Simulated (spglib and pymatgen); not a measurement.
```cif
data_H8I8O28Sr4
_chemical_formula_sum 'Sr4 H8 I8 O28'
_space_group_name_H-M_alt 'C2/c'
_space_group_IT_number 15
_space_group_name_Hall '-C 2yc'
_cell_length_a 13.14064
_cell_length_b 7.88878
_cell_length_c 8.99055
_cell_angle_alpha 90.000
_cell_angle_beta 130.995
_cell_angle_gamma 90.000
loop_
_atom_site_label
_atom_site_type_symbol
_atom_site_symmetry_multiplicity
_atom_site_Wyckoff_symbol
_atom_site_fract_x
_atom_site_fract_y
_atom_site_fract_z
_atom_site_occupancy
Sr1 Sr 4 e 0.00000 0.16001 0.25000 1
H1 H 8 f 0.02742 0.23369 0.69209 1
I1 I 8 f 0.18607 0.47222 0.17256 1
O1 O 4 e 0.00000 0.16137 0.75000 1
O2 O 8 f 0.17903 0.41498 0.36322 1
O3 O 8 f 0.07815 0.66443 0.07033 1
O4 O 8 f 0.14859 0.07101 0.17200 1
```

Problem. How many optical modes are there at Γ, of which symmetry, and which show in IR and Raman spectra?

Solution. Point group 2/m, 24 atoms in the primitive cell, 72 modes. Γ = 17Ag + 19Bg + 17Au + 19Bu. Acoustic: Au + 2Bu. IR active: 16Au + 17Bu. Raman active: 17Ag + 19Bg. Silent: none. (Labels as in phonopy's character tables, standard setting.)

Problem. Which tensor components does the point group allow?

Solution. 
```
Property                                                                                                    Result
------------------------  ----------------------------------------------------------------------------------------
Point group                                                                                                    2/m
Centre of inversion                                                                                            yes
Chiral (Sohncke) group                                                                                          no
Spontaneous polarisation                                                                                 forbidden
Dielectric tensor                                                       4 independent; non-zero ε11, ε22, ε33, ε13
Piezoelectric tensor                                                                                      all zero
Elastic tensor            13 independent; non-zero C11, C12, C13, C15, C22, C23, C25, C33, C35, C44, C46, C55, C66
```

(Cartesian frame: b along y, a along x; Voigt indices.)

The structure is the DFT-relaxed one (GGA, GGA+U or r2SCAN) of Materials Project entry mp-23957. By spglib and pymatgen, symprec 0.01 Å.
